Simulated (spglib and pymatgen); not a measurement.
Space group Pnma (No. 62); a = 8.027 Å, b = 5.058 Å, c = 9.983 Å, α = β = γ = 90.00°

| atom | site | symmetry | x | y | z |
|---|---|---|---|---|---|
| Gd | 4c | .m. | 0.2590 | 0.2500 | 0.4352 |
| Cu | 4c | .m. | 0.1483 | 0.2500 | 0.1454 |
| Cu | 4c | .m. | 0.1858 | 0.7500 | 0.2412 |
| Cu | 4c | .m. | 0.0618 | 0.2500 | 0.9059 |
| Cu | 4c | .m. | 0.1042 | 0.7500 | 0.4815 |
| Cu | 8d | 1 | 0.4382 | 0.0071 | 0.1910 |

Task: Compute the powder pattern for Co Kα radiation (λ = 1.79026 Å).

Result: Simulated powder pattern, Co Kα, λ = 1.79026 Å (kinematic, ideal powder, no thermal factors, no anomalous dispersion; the 30 strongest lines at most, above 1 %, up to 2θ = 90°):

```tsv
2θ (°)	d (Å)	I/Imax (%)	hkl
26.31	3.933	12	(111)
33.26	3.128	13	(202)
34.74	2.999	8.3	(211)
37.57	2.780	25	(013)
41.46	2.529	38	(020)
44.12	2.383	60	(104)
44.62	2.358	15	(302)
44.89	2.345	8.9	(121)
45.78	2.301	100	(311)
46.12	2.285	85	(213)
46.76	2.256	29	(022)
48.68	2.172	16	(122)
49.46	2.140	34	(220)
49.52	2.137	12	(312)
50.67	2.092	27	(221)
50.85	2.085	8.2	(303)
54.13	1.967	25	(401)
54.51	1.955	31	(214)
54.56	1.953	37	(123)
55.03	1.938	21	(105)
62.14	1.734	18	(124)
66.76	1.627	8.3	(413)
74.44	1.480	13	(324)
78.68	1.412	19	(331)
78.93	1.408	17	(233)
82.10	1.363	13	(415)
82.84	1.353	14	(117)
83.06	1.350	9.2	(504)
85.45	1.319	8.2	(234)
86.37	1.308	22	(522)
```

The structure is the DFT-relaxed one (GGA, GGA+U or r2SCAN) of Materials Project entry mp-1194708. By spglib and pymatgen, symprec 0.01 Å.
